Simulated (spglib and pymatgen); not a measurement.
# ZnGeP₂: one structure

Given:

```
CELL_PARAMETERS angstrom
      3.84695     0.00000     0.00000
      0.00000     3.84695     0.00000
      0.00000     0.00000     5.51597
ATOMIC_POSITIONS crystal
  Zn 0.00000 0.00000 0.00000
  Ge 0.50000 0.50000 0.50000
  P  0.00000 0.50000 0.24621
  P  0.50000 0.00000 0.75379
```

### Question
Determine the space group and list the independent atoms.

### Answer
Tetragonal, point group -42m, Pearson symbol tP4; the primitive cell holds 4 atoms. Sites, in one of the equivalent choices of origin:

Space group P-4m2 (No. 115); a = 3.8470 Å, b = 3.8470 Å, c = 5.5160 Å, α = 90.00°, β = 90.00°, γ = 90.00°

```
atom  site  symmetry       x       y       z
----  ----  --------  ------  ------  ------
Zn      1a      -4m2  0.0000  0.0000  0.0000
Ge      1c      -4m2  0.5000  0.5000  0.5000
P       2g      2mm.  0.0000  0.5000  0.2462
```

The structure is the DFT-relaxed one (GGA, GGA+U or r2SCAN) of Materials Project entry mp-1215424. By spglib and pymatgen, symprec 0.01 Å.
